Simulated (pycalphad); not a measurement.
Computed with pycalphad from the COST 507 light-alloy database (1999), at 1 atm. These are 1990s assessments: newer ones move some temperatures and phases. Phase fractions are per mole of atoms.

**Question.** Give the equilibrium state of Mg-19.52Zn (wt.%) at 775 K.

**Answer.** 
```
T = 775.00 K, P = 101325 Pa, N = 1 mol of atoms
G = -34841 J/mol, H = 15189 J/mol, S = 64.55 J/(mol K)  (SER reference)
chemical potentials (J/mol): Mg -32380, Zn -62135
phase             fraction      x(Mg)      x(Zn)
HCP_A3              0.5443     0.9849     0.0151
LIQUID              0.4557     0.8366     0.1634
```

**Question.** Give the equilibrium state of Mg-19.52Zn (wt.%) at 375 K.

**Answer.** hcp, fraction 0.848, with 1.2 Zn wt.%; MGZN, fraction 0.152, with 74.5 Zn wt.%.

Database names, with the compositions (at.%) that they take in these runs: MGZN: Zn 52 Mg 48. HCP_A3 is hcp.
